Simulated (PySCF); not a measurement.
Gas-phase reaction: GaH₃.NH₃ + 2 CN + Ga₂H₆ → Ga(CH₃)₂NH₂ + 2 GaNH₂

Computed with PySCF and rigid-rotor harmonic-oscillator thermochemistry at 1 bar. † marks an energy on the PBE0/def2-TZVP geometry and frequencies; other levels use their own. 6-31G* has spherical d functions here. Open shells (unrestricted): CN (multiplicity 2); the rest are closed-shell singlets. B3LYP is the form with VWN-RPA correlation. Ga: all electrons, no relativistic terms. Adducts (GaH₃.NH₃) have no counterpoise correction, and HF, PBE, BLYP, B3LYP and PBE0 lack dispersion. GaH₃.NH₃, Ga₂H₆, Ga(CH₃)₂NH₂, GaNH₂: computed as isolated molecules; such fragments, hydroxides, amides, oligomers or adducts are transient or little studied in the gas.

PBE0/def2-QZVP† gives ΔH°(298 K) = -990 kJ.

Problem. What do B3LYP/6-31G*, LDA/def2-TZVP†, ωB97X-V/def2-TZVP† give?

Solution. B3LYP/6-31G*: -937 kJ; LDA/def2-TZVP†: -1034 kJ; ωB97X-V/def2-TZVP†: -957 kJ. For scale, ΔH°(298 K) is -990 kJ at this level, -977 kJ at ωB97M-V/def2-TZVP†, and runs from -1034 to -908 kJ over the 13 levels computed.
